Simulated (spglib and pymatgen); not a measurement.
## Dy₂SO₂: one structure

Space group P-3m1 (No. 164); a = 3.785 Å, b = 3.785 Å, c = 6.583 Å, α = 90.00°, β = 90.00°, γ = 120.00°

```
atom  site  symmetry       x       y       z
----  ----  --------  ------  ------  ------
Dy      2d       3m.  0.3333  0.6667  0.2831
S       1a      -3m.  0.0000  0.0000  0.0000
O       2d       3m.  0.6667  0.3333  0.3709
```

**Question.** Which lines does a powder of this crystal give with Cu Kα radiation (λ = 1.54184 Å)?

**Answer.** Simulated powder pattern, Cu Kα, λ = 1.54184 Å (kinematic, ideal powder, no thermal factors, no anomalous dispersion; the 30 strongest lines at most, above 1 %, up to 2θ = 90°):

```csv
2θ (°),I/Imax (%),hkl
13.45,4.9,(0001)
27.09,22,(0002)
27.21,20,(1 0 -1 0)
30.46,100,(0 1 -1 1)+(1 0 -1 1)
38.77,30,(1 0 -1 2)+(0 1 -1 2)
41.13,6.4,(0003)
48.08,30,(1 1 -2 0)
50.02,24,(0 1 -1 3)+(1 0 -1 3)
50.16,1.1,(1 1 -2 1)
55.86,2.1,(0004)
56.06,19,(1 1 -2 2)
56.12,2.7,(2 0 -2 0)
57.99,17,(2 0 -2 1)+(0 2 -2 1)
63.22,8.3,(1 0 -1 4)+(0 1 -1 4)
63.40,7.2,(0 2 -2 2)+(2 0 -2 2)
65.09,9.3,(1 1 -2 3)
71.68,1.1,(0005)
71.90,7.8,(2 0 -2 3)+(0 2 -2 3)
76.74,5.2,(1 1 -2 4)
76.96,2.1,(2 1 -3 0)
78.24,5.0,(0 1 -1 5)+(1 0 -1 5)
78.57,14,(1 2 -3 1)+(2 1 -3 1)
83.19,3.9,(0 2 -2 4)+(2 0 -2 4)
83.35,6.9,(2 1 -3 2)+(1 2 -3 2)
89.75,5.1,(3 0 -3 0)
```

The structure is the DFT-relaxed one (GGA, GGA+U or r2SCAN) of Materials Project entry mp-12669. By spglib and pymatgen, symprec 0.01 Å.
